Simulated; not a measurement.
## Fermi-contact shifts in NaLiVO2F2

Aim: the shifts that the unpaired electrons of V give to the NMR lines of 7Li, 23Na and 19F in NaLiVO2F2 at 330 K.

Method: DFT, PBEsol+U, plane-wave PAW, default files (PAW set soft_2), collinear spin, scalar-relativistic.

### 1. The structure

The cell holds 28 atoms: 4 V, 4 Na, 8 F, 8 O and 4 Li. Cell: a = 6.698 Å, b = 7.049 Å, c = 7.788 Å, α = 90.0°, β = 90.0°, γ = 62.6°.

The cell is a computed entry of the Materials Project; it need not be the form that is stable at ambient conditions. The run's cell holds 28 atoms, a multiple of the primitive cell, so that one ion can be reversed against another. The atoms were relaxed beforehand at this level of theory at fixed cell, with all moments parallel.

### 2. Saturated spin state

With all V moments parallel, the spin density at each nucleus is that of the fully magnetised paramagnet. A Hubbard U holds the open shell closer to the ion than the plain functional does, which changes how much spin reaches the ligands.

input.yaml reads:

```yaml
crystal:
  lattice:
    - [6.6975192405, 0.0, 0.0]
    - [3.2449127099, 6.2582571595, 0.0]
    - [0.0013483624, -3.48198e-05, 7.787558912]
  atoms:
    - { symbol: V, position: [0.4274172734, 0.1875694821, 0.374994149], spin: 1.0 }
    - { symbol: V, position: [0.5725827266, 0.8124305179, 0.625005851], spin: 1.0 }
    - { symbol: V, position: [0.4274156977, 0.1875774322, 0.8750019819], spin: 1.0 }
    - { symbol: V, position: [0.5725843023, 0.8124225678, 0.1249980181], spin: 1.0 }
    - { symbol: Na, position: [0.015401191, 0.8081381468, 0.8749708365] }
    - { symbol: Na, position: [0.0153582938, 0.8081181254, 0.3749746836] }
    - { symbol: Na, position: [0.984598809, 0.1918618532, 0.1250291635] }
    - { symbol: Na, position: [0.9846417062, 0.1918818746, 0.6250253164] }
    - { symbol: F, position: [0.249757233, 0.8443048432, 0.1250393069] }
    - { symbol: F, position: [0.2497547618, 0.8443048944, 0.6250397804] }
    - { symbol: F, position: [0.750242767, 0.1556951568, 0.8749606931] }
    - { symbol: F, position: [0.7502452382, 0.1556951056, 0.3749602196] }
    - { symbol: F, position: [0.8787024983, 0.7651782963, 0.1249724533] }
    - { symbol: F, position: [0.8787002321, 0.7651849059, 0.6249927481] }
    - { symbol: F, position: [0.1212975017, 0.2348217037, 0.8750275467] }
    - { symbol: F, position: [0.1212997679, 0.2348150941, 0.3750072519] }
    - { symbol: O, position: [0.3498434702, 0.458423874, 0.8750069077] }
    - { symbol: O, position: [0.3498419804, 0.4584173689, 0.3750107835] }
    - { symbol: O, position: [0.6501565298, 0.541576126, 0.1249930923] }
    - { symbol: O, position: [0.6501580196, 0.5415826311, 0.6249892165] }
    - { symbol: O, position: [0.4437127927, 0.1275825811, 0.125001514] }
    - { symbol: O, position: [0.4436935688, 0.1275848978, 0.625001404] }
    - { symbol: O, position: [0.5562872073, 0.8724174189, 0.874998486] }
    - { symbol: O, position: [0.5563064312, 0.8724151022, 0.374998596] }
    - { symbol: Li, position: [0.3525782954, 0.5407917162, 0.1250033586] }
    - { symbol: Li, position: [0.3525793884, 0.5407943762, 0.6250027438] }
    - { symbol: Li, position: [0.6474217046, 0.4592082838, 0.8749966414] }
    - { symbol: Li, position: [0.6474206116, 0.4592056238, 0.3749972562] }
magnetization:
  spin_polarized: true
kpoints:
  mp_grid: { grid: [4, 4, 3] }
scf:
  lower_state_search: "off"
  occupations: { method: fermi_dirac, width: 0.02 }
hamiltonian:
  xc: pbesol
  hubbard: [{ species: V, l: d, u_eff: 3.25 }]
output:
  efg:
    contact_densities: true
    quadrupole_moments_barn: { V: -0.052, Na: 0.104, O: -0.02558, Li: -0.0401 }
  forces: false
  write_density: true
  write_potential: true
  elf: true
  volumetric_format: npy
```

Run with:

```console
$ dft run input.yaml --threads 4 --pin off --max-ram 16384MiB --backend cpu --events-out ev --progress --plain --runs-dir out
```

Numbers of over 12 decimals in the logs are rounded to 6 here.

The log of the run:

```text
[a pick of lines, long numbers rounded; other set-up, energy and force rows are left out]
Functional definition: PBEsol
Crystal: 28 atoms, lattice volume = 326.414 Å³
Basis set: ecut = 420 eV, 6381 PW (Γ)
Symmetry: 2 space group operations
Magnetic group: BNS 2.4 (UNI 4), of the structure as read, at distance tolerance 6.9e-5 Å
k-points: 26 of 48
Functional: x = pbesol(κ = 0.804, μ = 0.123457), c = pbesol(β = 0.046)
SCF iter   1: F=—  HF=-29208.019116 eV  |F-HF|=—  |Δ(HF+E_count)|=         —  Δρ=2.35e-1 (↑2.35e-1 ↓2.10e-1)  dr2=8.98e2  dr2_m=7.67e-1  M=2.948 μB ∫|m|=6.105 μB  β_m=1.00  ethr=3.10e-3  ⟨swp⟩=6.0  Hψ=24315  notcnv=0  defer=222
preconditioner: auto → Kerker (q_TF=auto, 2.523 Å⁻¹)  [metal: Δε(μ)=0.002 eV  Ē_g=11.119 eV  σ=0.020 eV  W_gap=0.02  n_scr=84 (ndim 8)  ℏωp=23.6 eV  f_vac=0.021  D(μ)=32.03/eV (n_scr^D=410)]
SCF iter   2: F=—  HF=-29176.496432 eV  |F-HF|=—  |Δ(HF+E_count)|=    3.15e1  Δρ=8.84e-2 (↑8.84e-2 ↓7.30e-2)  dr2=6.66e1  dr2_m=7.58e-1  M=4.000 μB ∫|m|=4.448 μB  β_m=1.00  ethr=3.10e-3  ⟨swp⟩=4.0  Hψ=17529  notcnv=0  defer=958
SCF iter   3: F=—  HF=-29166.622129 eV  |F-HF|=—  |Δ(HF+E_count)|=    9.87e0  Δρ=4.68e-2 (↑4.48e-2 ↓4.68e-2)  dr2=2.22e1  dr2_m=1.67e-1  M=4.000 μB ∫|m|=5.036 μB  β_m=1.00  ethr=3.10e-3  ⟨swp⟩=3.2  Hψ=13724  notcnv=0  defer=984
SCF iter   4: F=—  HF=-29163.641598 eV  |F-HF|=—  |Δ(HF+E_count)|=    2.98e0  Δρ=2.53e-2 (↑2.53e-2 ↓1.71e-2)  dr2=4.83e0  dr2_m=1.35e-1  M=4.000 μB ∫|m|=5.828 μB  β_m=1.00  ethr=3.10e-3  ⟨swp⟩=3.3  Hψ=13728  notcnv=0  defer=991
SCF iter   5: F=—  HF=-29163.801457 eV  |F-HF|=—  |Δ(HF+E_count)|=   1.60e-1  Δρ=2.01e-2 (↑2.01e-2 ↓1.39e-2)  dr2=4.54e0  dr2_m=4.52e-2  M=4.000 μB ∫|m|=5.334 μB  β_m=0.30  ethr=2.37e-3  ⟨swp⟩=3.2  Hψ=13495  notcnv=0  defer=989
SCF iter   6: F=—  HF=-29163.601900 eV  |F-HF|=—  |Δ(HF+E_count)|=   2.00e-1  Δρ=8.64e-3 (↑8.64e-3 ↓7.74e-3)  dr2=8.85e-1  dr2_m=1.23e-2  M=4.000 μB ∫|m|=5.494 μB  β_m=1.00  ethr=2.22e-3  ⟨swp⟩=2.1  Hψ=8885  notcnv=0  defer=1024
SCF iter   7: F=—  HF=-29163.739493 eV  |F-HF|=—  |Δ(HF+E_count)|=   1.38e-1  Δρ=6.24e-3 (↑6.24e-3 ↓5.65e-3)  dr2=4.73e-1  dr2_m=9.76e-4  M=4.000 μB ∫|m|=5.522 μB  β_m=1.00  ethr=4.34e-4  ⟨swp⟩=2.3  Hψ=10122  notcnv=0  defer=1100
SCF iter   8: F=—  HF=-29163.835265 eV  |F-HF|=—  |Δ(HF+E_count)|=   9.58e-2  Δρ=2.60e-3 (↑2.44e-3 ↓2.60e-3)  dr2=8.84e-2  dr2_m=1.61e-3  M=4.000 μB ∫|m|=5.396 μB  β_m=0.30  ethr=2.32e-4  ⟨swp⟩=2.1  Hψ=8686  notcnv=0  defer=1114
SCF iter   9: F=—  HF=-29163.930595 eV  |F-HF|=—  |Δ(HF+E_count)|=   9.53e-2  Δρ=1.71e-3 (↑1.71e-3 ↓1.26e-3)  dr2=3.29e-2  dr2_m=2.68e-3  M=4.000 μB ∫|m|=5.335 μB  β_m=0.30  ethr=4.33e-5  ⟨swp⟩=2.4  Hψ=8700  notcnv=0  defer=1114
SCF iter  10: F=—  HF=-29163.970786 eV  |F-HF|=—  |Δ(HF+E_count)|=   4.02e-2  Δρ=1.28e-3 (↑1.28e-3 ↓9.95e-4)  dr2=1.20e-2  dr2_m=2.28e-3  M=4.000 μB ∫|m|=5.296 μB  β_m=0.30  ethr=1.61e-5  ⟨swp⟩=2.4  Hψ=10833  notcnv=0  defer=1114
[...]
SCF iter  16: F=—  HF=-29164.019087 eV  |F-HF|=—  |Δ(HF+E_count)|=   1.64e-3  Δρ=5.97e-4 (↑5.97e-4 ↓4.66e-4)  dr2=8.25e-5  dr2_m=8.23e-4  M=4.000 μB ∫|m|=5.141 μB  β_m=0.48  ethr=3.31e-8  ⟨swp⟩=2.5  Hψ=10214  notcnv=0  defer=1114
SCF iter  17: F=—  HF=-29164.022225 eV  |F-HF|=—  |Δ(HF+E_count)|=   3.14e-3  Δρ=3.59e-4 (↑3.16e-4 ↓3.59e-4)  dr2=2.66e-4  dr2_m=2.32e-4  M=4.000 μB ∫|m|=5.085 μB  β_m=0.72  ethr=3.31e-8  ⟨swp⟩=3.0  Hψ=12989  notcnv=0  defer=1114
SCF iter  18: F=—  HF=-29164.023063 eV  |F-HF|=—  |Δ(HF+E_count)|=   8.38e-4  Δρ=3.29e-4 (↑3.29e-4 ↓5.83e-5)  dr2=3.45e-4  dr2_m=6.63e-5  M=4.000 μB ∫|m|=5.048 μB  β_m=0.86  ethr=3.31e-8  ⟨swp⟩=2.9  Hψ=12117  notcnv=0  defer=1108
SCF iter  19: F=—  HF=-29164.023447 eV  |F-HF|=—  |Δ(HF+E_count)|=   3.84e-4  Δρ=1.67e-4 (↑1.67e-4 ↓5.25e-5)  dr2=1.02e-4  dr2_m=1.77e-5  M=4.000 μB ∫|m|=5.036 μB  β_m=0.93  ethr=3.31e-8  ⟨swp⟩=2.4  Hψ=11654  notcnv=0  defer=1108
SCF iter  20: F=—  HF=-29164.023590 eV  |F-HF|=—  |Δ(HF+E_count)|=   1.43e-4  Δρ=1.28e-4 (↑1.28e-4 ↓8.31e-5)  dr2=8.53e-5  dr2_m=8.37e-6  M=4.000 μB ∫|m|=5.034 μB  β_m=0.95  ethr=3.31e-8  ⟨swp⟩=2.0  Hψ=11170  notcnv=0  defer=1108
SCF iter  21: F=—  HF=-29164.023644 eV  |F-HF|=—  |Δ(HF+E_count)|=   5.34e-5  Δρ=6.04e-5 (↑6.04e-5 ↓5.71e-5)  dr2=2.66e-5  dr2_m=2.95e-6  M=4.000 μB ∫|m|=5.036 μB  β_m=0.98  ethr=3.31e-8  ⟨swp⟩=2.0  Hψ=10839  notcnv=0  defer=1108
SCF iter  22: F=—  HF=-29164.023655 eV  |F-HF|=—  |Δ(HF+E_count)|=   1.09e-5  Δρ=2.75e-5 (↑2.01e-5 ↓2.75e-5)  dr2=4.03e-6  dr2_m=3.34e-7  M=4.000 μB ∫|m|=5.038 μB  β_m=0.89  ethr=1.30e-8  ⟨swp⟩=2.0  Hψ=10730  notcnv=0  defer=1108
SCF iter  23: F=—  HF=-29164.023655 eV  |F-HF|=—  |Δ(HF+E_count)|=   7.37e-7  Δρ=5.63e-6 (↑5.63e-6 ↓4.78e-6)  dr2=3.78e-7  dr2_m=1.93e-8  M=4.000 μB ∫|m|=5.039 μB  β_m=0.89  ethr=1.98e-9  ⟨swp⟩=2.0  Hψ=10971  notcnv=0  defer=1108
SCF iter  24: F=—  HF=-29164.023655 eV  |F-HF|=—  |Δ(HF+E_count)|=   3.55e-8  Δρ=3.43e-6 (↑3.43e-6 ↓3.10e-6)  dr2=1.82e-7  dr2_m=1.27e-9  M=4.000 μB ∫|m|=5.040 μB  β_m=0.90  ethr=1.85e-10  ⟨swp⟩=2.0  Hψ=10005  notcnv=0  defer=1108
SCF iter  25: F=-29164.023655 eV  HF=-29164.023655 eV  |F-HF|=4.07e-8  |Δ(HF+E_count)|=   8.83e-9  Δρ=1.44e-6 (↑1.44e-6 ↓1.31e-6)  dr2=8.07e-8  dr2_m=1.24e-10  M=4.000 μB ∫|m|=5.040 μB  ethr=4.90e-11  ⟨swp⟩=10.5  Hψ=25917  notcnv=0
[...]
atom  10  F  V_zz =    +6.129200   η = 0.2463   by run symmetry: allowed
            electrostatic potential = -735.800710 V   contact ρ = 3108.855733 e/Å³   contact ρ_s (e/Å³): all electrons +0.005964, valence +0.014474
  atom  11  F  V_zz =    +6.129656   η = 0.2464   by run symmetry: allowed
            electrostatic potential = -735.800558 V   contact ρ = 3108.855729 e/Å³   contact ρ_s (e/Å³): all electrons +0.005957, valence +0.014468
  atom  12  F  V_zz =    +6.129200   η = 0.2463   by run symmetry: allowed
            electrostatic potential = -735.800710 V   contact ρ = 3108.855733 e/Å³   contact ρ_s (e/Å³): all electrons +0.005964, valence +0.014474
  atom  13  F  V_zz =    +8.262123   η = 0.0376   by run symmetry: allowed
            electrostatic potential = -735.856610 V   contact ρ = 3109.105773 e/Å³   contact ρ_s (e/Å³): all electrons -0.008819, valence +0.006899
  atom  14  F  V_zz =    +8.262022   η = 0.0376   by run symmetry: allowed
            electrostatic potential = -735.856641 V   contact ρ = 3109.105727 e/Å³   contact ρ_s (e/Å³): all electrons -0.008821, valence +0.006897
  atom  15  F  V_zz =    +8.262123   η = 0.0376   by run symmetry: allowed
            electrostatic potential = -735.856610 V   contact ρ = 3109.105773 e/Å³   contact ρ_s (e/Å³): all electrons -0.008819, valence +0.006899
  atom  16  F  V_zz =    +8.262022   η = 0.0376   by run symmetry: allowed
            electrostatic potential = -735.856641 V   contact ρ = 3109.105727 e/Å³   contact ρ_s (e/Å³): all electrons -0.008821, valence +0.006897
  atom  17  O  V_zz =    +1.880263   η = 0.7308   by run symmetry: allowed   C_q = -1.1630 MHz
            electrostatic potential = -619.500050 V   contact ρ = 2144.107332 e/Å³   contact ρ_s (e/Å³): all electrons -0.061370, valence -0.191739
  atom  18  O  V_zz =    +1.880251   η = 0.7312   by run symmetry: allowed   C_q = -1.1630 MHz
            electrostatic potential = -619.500338 V   contact ρ = 2144.107314 e/Å³   contact ρ_s (e/Å³): all electrons -0.061366, valence -0.191728
  atom  19  O  V_zz =    +1.880263   η = 0.7308   by run symmetry: allowed   C_q = -1.1630 MHz
            electrostatic potential = -619.500050 V   contact ρ = 2144.107332 e/Å³   contact ρ_s (e/Å³): all electrons -0.061370, valence -0.191739
  atom  20  O  V_zz =    +1.880251   η = 0.7312   by run symmetry: allowed   C_q = -1.1630 MHz
            electrostatic potential = -619.500338 V   contact ρ = 2144.107314 e/Å³   contact ρ_s (e/Å³): all electrons -0.061366, valence -0.191728
  atom  21  O  V_zz =    -4.905271   η = 0.9264   by run symmetry: allowed   C_q = +3.0340 MHz
            electrostatic potential = -619.497988 V   contact ρ = 2143.174143 e/Å³   contact ρ_s (e/Å³): all electrons -0.144692, valence -0.184572
  atom  22  O  V_zz =    -4.904572   η = 0.9267   by run symmetry: allowed   C_q = +3.0336 MHz
            electrostatic potential = -619.498114 V   contact ρ = 2143.174210 e/Å³   contact ρ_s (e/Å³): all electrons -0.144676, valence -0.184561
  atom  23  O  V_zz =    -4.905271   η = 0.9264   by run symmetry: allowed   C_q = +3.0340 MHz
            electrostatic potential = -619.497988 V   contact ρ = 2143.174143 e/Å³   contact ρ_s (e/Å³): all electrons -0.144692, valence -0.184572
  atom  24  O  V_zz =    -4.904572   η = 0.9267   by run symmetry: allowed   C_q = +3.0336 MHz
            electrostatic potential = -619.498114 V   contact ρ = 2143.174210 e/Å³   contact ρ_s (e/Å³): all electrons -0.144676, valence -0.184561
  atom  25  Li V_zz =    +0.096109   η = 0.9381   by run symmetry: allowed   C_q = -0.0932 MHz
            electrostatic potential = -167.249134 V   contact ρ = 92.971277 e/Å³   contact ρ_s (e/Å³): all electrons -0.007424, valence -0.007451
  atom  26  Li V_zz =    +0.096127   η = 0.9379   by run symmetry: allowed   C_q = -0.0932 MHz
            electrostatic potential = -167.249320 V   contact ρ = 92.971293 e/Å³   contact ρ_s (e/Å³): all electrons -0.007424, valence -0.007450
  atom  27  Li V_zz =    +0.096109   η = 0.9381   by run symmetry: allowed   C_q = -0.0932 MHz
            electrostatic potential = -167.249134 V   contact ρ = 92.971277 e/Å³   contact ρ_s (e/Å³): all electrons -0.007424, valence -0.007451
  atom  28  Li V_zz =    +0.096127   η = 0.9379   by run symmetry: allowed   C_q = -0.0932 MHz
            electrostatic potential = -167.249320 V   contact ρ = 92.971293 e/Å³   contact ρ_s (e/Å³): all electrons -0.007424, valence -0.007450
--- Band table (eV; the first three rows and the last of 52) ---
  k-point 0 ↑: bands = ["-60.5197", "-60.5125", "-60.5125", "-60.5065", "-44.7093", "-44.7067", "-44.7067", "-44.7050", "-38.5764", "-38.5570", "-38.5569", "-38.5398", "-34.7246", "-34.6867", "-34.6867", "-34.6386", "-34.3499", "-34.3443", "-34.3443", "-34.3388", "-34.3062", "-34.2952", "-34.2952", "-34.2554", "-17.7235", "-17.7235", "-17.5713", "-17.4757", "-17.4443", "-17.3739", "-17.3261", "-17.3260", "-16.8134",  [...]
  k-point 1 ↑: bands = ["-60.5187", "-60.5160", "-60.5093", "-60.5073", "-44.7089", "-44.7079", "-44.7057", "-44.7052", "-38.5736", "-38.5664", "-38.5481", "-38.5420", "-34.7199", "-34.7067", "-34.6642", "-34.6458", "-34.3492", "-34.3473", "-34.3413", "-34.3394", "-34.3061", "-34.3038", "-34.2794", "-34.2627", "-17.6981", "-17.6626", "-17.6182", "-17.5442", "-17.4246", "-17.3702", "-17.3606", "-17.3301", "-16.8067",  [...]
  k-point 2 ↑: bands = ["-60.5197", "-60.5125", "-60.5125", "-60.5065", "-44.7093", "-44.7067", "-44.7067", "-44.7051", "-38.5764", "-38.5570", "-38.5569", "-38.5398", "-34.7247", "-34.6867", "-34.6867", "-34.6385", "-34.3499", "-34.3443", "-34.3443", "-34.3388", "-34.3062", "-34.2952", "-34.2952", "-34.2554", "-17.7249", "-17.7249", "-17.5700", "-17.4819", "-17.4472", "-17.3693", "-17.3258", "-17.3258", "-16.8134",  [...]
  k-point 25 ↓: bands = ["-59.4479", "-59.4449", "-59.4379", "-59.4358", "-44.7085", "-44.7073", "-44.7052", "-44.7048", "-38.5755", "-38.5682", "-38.5499", "-38.5438", "-34.1940", "-34.1782", "-34.1333", "-34.1163", "-33.0196", "-33.0173", "-33.0083", "-33.0045", "-33.0025", "-32.9990", "-32.9877", "-32.9676", "-17.5855", "-17.5806", "-17.5370", "-17.4776", "-17.4451", "-17.4403", "-17.4207", "-17.4097", "-16.8058", [...]
Occupation matrices written to <dir>
[key lines of the parts left out:]
SCF converged after 25 iterations
Magnetization: 4.0000 μB (104.0000 up, 100.0000 down)
Free energy (F): -29164.023655 eV
Fermi energy:    5.848027 eV
```

It took 77 s on 4 threads of Intel Xeon 6975P-C (Granite Rapids), shared host; peak memory 2.6 GiB.

The cell holds 4.00 μB on 4 V, so S = 0.50. The contact field is B = (2μ₀/3) μB ρ_s, 7.769 T for 1 e/Å³, and A_iso = γB/(2πS) sums over all ions. The valence part leaves out the polarisation of the shells that the files keep in the core (H has none; for Li and Na most or all inner electrons count as valence):

```csv
site,atom,atoms in cell,links to V,field (T),valence part (T),A_iso (MHz)
Li,25,4,3 V through links of 93 to 102° (2) and 106° (2),-0.0577,-0.0579,-1.91
Na,5,4,"6 V through links of 91 to 93° (3), 112 to 117° (3), 130° (2) and 141° (1)",0.172,0.167,3.87
F(1),9,4,bonded to 1 V at 2.07 Å,0.0463,0.112,3.71
F(2),13,4,bonded to 1 V at 1.92 Å,-0.0685,0.0536,-5.49
O(1),17,4,bonded to 1 V at 1.73 Å,-0.477,-1.49,5.51
O(2),21,4,bonded to 3 V at 1.98 Å,-1.12,-1.43,13.0
```

Spin density in the ab plane at fractional z = 0.125, with atoms of V and Na and F and O and Li within 0.2 Å of it.

Values in units of 1e-1 e/Å³, 10 rows by 16 columns, each cell a mean:
```
 0.0  0.0  0.0  0.0  0.0  0.0  0.1  0.3  0.3  0.2  0.1  0.0  0.0  0.0  0.0  0.0
 0.0  0.0  0.0 -0.1 -0.1 -0.1  0.0  0.5  6.3  8.8  3.2  0.1  0.0 -0.1  0.0  0.0
 0.0  0.0  0.0  0.0  0.0  0.0  0.0  0.1  0.9  2.8  2.4  0.3  0.0 -0.2  0.0 -0.1
 0.0  0.0  0.0  0.0  0.0  0.0  0.0  0.0  0.0 -0.2 -0.2  0.0  0.0  0.0  0.0  0.0
 0.0  0.0  0.0  0.0  0.0  0.0  0.0  0.0 -0.1 -0.5 -0.9 -0.7 -0.1  0.0  0.0  0.0
 0.0  0.0  0.0  0.0  0.0  0.0  0.0  0.0  0.0  0.0 -0.1 -0.2 -0.1  0.0  0.0  0.0
 0.0  0.0  0.0  0.0  0.0  0.0  0.0  0.0  0.0  0.0  0.0  0.0  0.0  0.0  0.0  0.0
 0.0  0.0  0.0  0.0  0.0  0.0 -0.1 -0.1  0.0  0.0  0.0  0.0  0.0  0.0  0.0  0.0
 0.0  0.0  0.0  0.0  0.0  0.1  0.0 -0.3  0.1  0.0  0.0  0.0  0.0  0.0  0.0  0.0
 0.0  0.0  0.0  0.0  0.0  0.0  0.0 -0.2  0.1  0.1  0.0  0.0  0.0  0.0  0.0  0.0
```
Columns run along a (6.7 Å), rows up along b (7.0 Å). Atoms in or near the plane, at fractional coordinates: V at (0.57, 0.81), Na at (0.98, 0.19), F at (0.25, 0.84), F at (0.88, 0.77), O at (0.65, 0.54), O at (0.44, 0.13), Li at (0.35, 0.54).

[end of part 1 of 2]

[Logs are printed without paths, hosts, clocks, repeated set-up lines and the standing remarks that a program may print on its own settings, such as how far it seeks lower states.]

[Hosts, paths, dates, database ids (printed as entryN), source tags and the programs' standing remarks are cut or masked in the printed files.]
